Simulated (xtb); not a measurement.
H2Al (SMILES [AlH2]), doublet, at a GFN2-xTB geometry (such geometries of metal compounds can be far from the true shape) (the spin is typed, not shown lowest). Base run: xtb 6.7.1 with GFN1-xTB.

Here is a job for xtb.
```
$ xtb mol.xyz --gfn 1 --uhf 1 --json

# file mol.xyz
3

Al     0.09151166     0.02167577     0.06206642
H     -0.32072277    -1.44610830    -0.35174611
H     -0.86892878     1.16432324    -0.45511737
```

Variants of this job, named by their change:

```csv
change,ΔE vs base (mEh),dipole (D),SCF cycles
base,0.000,1.83,8
etemp = 10000,-14.748,1.39,8
etemp = 5000,-1.036,1.73,8
alpb = acetone,-3.650,1.88,8
acc = 1000,0.000,1.83,5
etemp = 1000,0.000,1.83,8
file = coord,0.000,1.83,8
```

ALPB and GBSA are two models with their own fitted parameters for each solvent, which aren't always the measured dielectric constant.
